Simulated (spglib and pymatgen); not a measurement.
Total pair distribution g(r) of the ideal crystal, all pairs weighted alike, broadened by a Gaussian of σ = 0.08 Å:

(r (Å), g(r)): (2.5, 0.00); (2.6, 0.19); (2.7, 1.74); (2.8, 3.97); (2.9, 4.08); (3.0, 2.96); (3.1, 1.14); (3.2, 0.19); (3.3, 0.08); (3.4, 0.19); (3.5, 0.27); (3.6, 1.07); (3.7, 2.51); (3.8, 2.97); (3.9, 1.80); (4.0, 0.82); (4.1, 0.65); (4.2, 0.61); (4.3, 0.47); (4.4, 0.18); (4.5, 0.30); (4.6, 0.89); (4.7, 1.26); (4.8, 1.14); (4.9, 0.48); (5.0, 0.26); (5.1, 0.50); (5.2, 0.79); (5.3, 0.60); (5.4, 1.04); (5.5, 1.75); (5.6, 1.98); (5.7, 1.54); (5.8, 1.05); (5.9, 1.15); (6.0, 1.04)

Task: To which candidate does the pair distribution belong?
A. Tl2TeBr6, P4/mnc (No. 128), a = b = 7.3810 Å, c = 11.1199 Å, α = β = γ = 90.00°
B. Nb12TlTe16, Cm (No. 8), a = 21.6781 Å, b = 7.3629 Å, c = 10.8461 Å, α = γ = 90.00°, β = 119.99°
C. Tl2CdTe4, I-4 (No. 82), a = b = 6.4234 Å, c = 13.0046 Å, α = β = γ = 90.00°
D. Tl2TeO6, P321 (No. 150), a = b = 9.1376 Å, c = 5.0199 Å, α = β = 90.00°, γ = 120.00°

Result: B, Nb12TlTe16, Cm (No. 8), a = 21.6781 Å, b = 7.3629 Å, c = 10.8461 Å, α = γ = 90.00°, β = 119.99°

Other candidates: Tl2TeO6, DFT-relaxed, Materials Project mp-18191; Tl2TeBr6, DFT-relaxed, Materials Project mp-31076; Tl2CdTe4, DFT-relaxed, Materials Project mp-1025299.

Structure: Materials Project mp-1220786, relaxed with DFT. Worked out with spglib and pymatgen to 0.01 Å.
